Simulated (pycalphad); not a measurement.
Source of the numbers: pycalphad with the COST 507 light-alloy database (1999); pressure 1 atm. These are 1990s assessments: newer ones move some temperatures and phases. Diffusion is slow at the low end, where real alloys seldom reach equilibrium.

Q: How does the equilibrium phase assembly of Ti-39.1Ta (at.%) change on cooling from 3227 °C to 227 °C?

A: 
```json
[
 {"T (°C)": "2115.8", "phases above": "liquid", "phases below": "bcc + liquid"},
 {"T (°C)": "1962.3", "phases above": "bcc + liquid", "phases below": "bcc"},
 {"T (°C)": "625.1", "phases above": "bcc", "phases below": "bcc + hcp"}
]
```
Changes were sought between steps of 100 K, so a narrower field can be missed.
